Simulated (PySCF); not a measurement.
Gas-phase reaction: Na2 + 2 HI → Na2I2 + 2 H

Computed with PySCF and rigid-rotor harmonic-oscillator thermochemistry at 1 bar. † marks an energy on the PBE0/def2-TZVP geometry and frequencies; other levels use their own. Open shells (unrestricted): H (multiplicity 2); the rest are closed-shell singlets. I: scalar-relativistic def2 core potential, no spin-orbit coupling.

```json
[
 {"level": "BLYP/def2-TZVP†", "ΔH°(298 K), kJ": "-42"},
 {"level": "PBE/def2-SVP", "ΔH°(298 K), kJ": "-78"},
 {"level": "PBE0/def2-TZVP", "ΔH°(298 K), kJ": "?"},
 {"level": "r2SCAN/def2-TZVP†", "ΔH°(298 K), kJ": "-124"},
 {"level": "ωB97M-V/def2-TZVP†", "ΔH°(298 K), kJ": "?"}
]
```

What belongs in the gaps?


- PBE0/def2-TZVP, ΔH°(298 K), kJ: -98
- ωB97M-V/def2-TZVP†, ΔH°(298 K), kJ: -107
